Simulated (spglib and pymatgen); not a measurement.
In2CuSe3I: a form to analyse

```
In2CuSe3I
1.0
    7.11187    -2.09410     0.00000
    7.11187     2.09410     0.00000
   -1.27724     0.00000     7.20373
In Cu Se I
2 1 3 1
Direct
  0.43253   0.43253   0.81216
  0.18987   0.18987   0.06300
  0.69351   0.69351   0.56234
  0.99719   0.99719   0.01979
  0.75062   0.75062   0.26636
  0.24406   0.24406   0.72904
  0.50472   0.50472   0.48481
```

Problem. Give the reciprocal lattice vectors (with 2π) and the volume of the Brillouin zone.

Solution. rows in 1/Å:
```
 0.4417  -1.5002   0.0783
 0.4417   1.5002   0.0783
 0.0000   0.0000   0.8722
```

Zone volume 1.156 Å⁻³.

Problem. Reduce the Γ-centred 6×6×3 Monkhorst–Pack mesh by symmetry and time reversal: how many points are left?

Solution. 34 of 108.

Coordinates from mp-1224181 of the Materials Project (computed, not measured). Analysis: spglib and pymatgen, 0.01 Å.
